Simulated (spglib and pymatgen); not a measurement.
Space group Pnma (No. 62); a = 5.686 Å, b = 4.221 Å, c = 8.306 Å, α = 90.00°, β = 90.00°, γ = 90.00°

```csv
atom,site,symmetry,x,y,z
In,4c,.m.,0.1754,0.7500,0.4005
Pd,4c,.m.,0.4284,0.2500,0.2310
Pd,4c,.m.,0.1553,0.7500,0.0727
```

Question: Decompose the zone-centre vibrations into irreducible representations and say which are IR or Raman active.

Answer: Point group mmm, 12 atoms in the primitive cell, 36 modes. Γ = 6Ag + 3B1g + 6B2g + 3B3g + 3Au + 6B1u + 3B2u + 6B3u. Acoustic: B1u + B2u + B3u. IR active: 5B1u + 2B2u + 5B3u. Raman active: 6Ag + 3B1g + 6B2g + 3B3g. Silent: 3Au. (Labels as in phonopy's character tables, standard setting.)

Structure: Materials Project mp-22646, relaxed with DFT. Analysis: spglib and pymatgen, 0.01 Å.
